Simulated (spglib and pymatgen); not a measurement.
# CeAlCu$_{4}$: a form to analyse

Space group Cmmm (No. 65); a = 5.1425 Å, b = 8.7848 Å, c = 4.1448 Å, α = β = γ = 90.00°

| atom | site | symmetry | x | y | z |
|---|---|---|---|---|---|
| Ce | 2b | mmm | 0.0000 | 0.5000 | 0.0000 |
| Al | 2d | mmm | 0.5000 | 0.5000 | 0.5000 |
| Cu | 4i | m2m | 0.0000 | 0.1674 | 0.0000 |
| Cu | 4f | ..2/m | 0.2500 | 0.2500 | 0.5000 |

### Question
Which reflections appear in the electron diffraction pattern down [211]?

### Answer
one of each Friedel pair, out to 0.99 1/Å (kinematic intensities, thin crystal, no double diffraction; above 0.5 % of the strongest):

```
hkl      g (1/Å)  d (Å)  I (%)
-------  -------  -----  -----
1 -1 -1    0.330  3.029     29
1 -3 1     0.461  2.169    100
0 2 -2     0.534  1.874    0.6
2 -4 0     0.599  1.670    0.6
2 -2 -2    0.660  1.515     30
1 1 -3     0.758  1.319    3.7
3 -5 -1    0.850  1.176    2.5
2 -6 2     0.922  1.084     51
1 -5 3     0.941  1.063    1.8
3 -3 -3    0.990  1.010     20
```

Coordinates from mp-1226887 of the Materials Project (computed, not measured). Worked out with spglib and pymatgen to 0.01 Å.
